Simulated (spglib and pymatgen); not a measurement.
Space group P4/mbm (No. 127); a = 8.1638 Å, b = 8.1638 Å, c = 6.2468 Å, α = 90.00°, β = 90.00°, γ = 90.00°

```
atom  site  symmetry       x       y       z
----  ----  --------  ------  ------  ------
Cs      2a     4/m..  0.0000  0.0000  0.0000
Cs      4h      m.2m  0.3155  0.1845  0.5000
H       2b     4/m..  0.5000  0.5000  0.5000
H       8k       ..m  0.1021  0.3979  0.1850
Pt      2d      m.mm  0.0000  0.5000  0.0000
```

In the conventional cell, repeated periodically, the H atom at (0.1021, 0.3979, 0.1850) of the first cell is replaced by Sc; no atom relaxes.

Question: Give the symmetry of the changed crystal and its independent sites.

Answer: Monoclinic, point group m (order 2, from 16), Pearson symbol mS36. Geometry alone; nothing is said of energy. Sites in one of the equivalent settings:

Space group Cm (No. 8); a = 11.5453 Å, b = 11.5453 Å, c = 6.2468 Å, α = 90.00°, β = 90.00°, γ = 90.00°

| atom | site | symmetry | x | y | z |
|---|---|---|---|---|---|
| Cs | 4b | 1 | 0.2500 | 0.2500 | 0.0000 |
| Cs | 4b | 1 | 0.5000 | 0.3155 | 0.5000 |
| Cs | 2a | m | 0.8155 | 0.5000 | 0.5000 |
| Cs | 2a | m | 0.1845 | 0.5000 | 0.5000 |
| H | 4b | 1 | 0.2500 | 0.2500 | 0.5000 |
| H | 4b | 1 | 0.0000 | 0.3979 | 0.8150 |
| H | 4b | 1 | 0.0000 | 0.3979 | 0.1850 |
| H | 2a | m | 0.3979 | 0.5000 | 0.8150 |
| Sc | 2a | m | 0.1021 | 0.0000 | 0.1850 |
| H | 2a | m | 0.1021 | 0.0000 | 0.8150 |
| H | 2a | m | 0.3979 | 0.5000 | 0.1850 |
| Pt | 2a | m | 0.0000 | 0.5000 | 0.0000 |
| Pt | 2a | m | 0.0000 | 0.0000 | 0.0000 |

The structure is the DFT-relaxed one (GGA, GGA+U or r2SCAN) of Materials Project entry mp-643005. Analysis: spglib and pymatgen, 0.01 Å.
